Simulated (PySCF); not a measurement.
NaH, SMILES [NaH]. Geometry: PBE0-D3(BJ)/def2-TZVPD.

Computed equilibrium geometry at PBE0-D3(BJ)/def2-TZVPD (PySCF confirms it by a frequency run) as bond lengths and angles, and its point group:
point group C∞v.
Atoms: Na1 H2. Bonds (Å): Na1–H2 1.883.
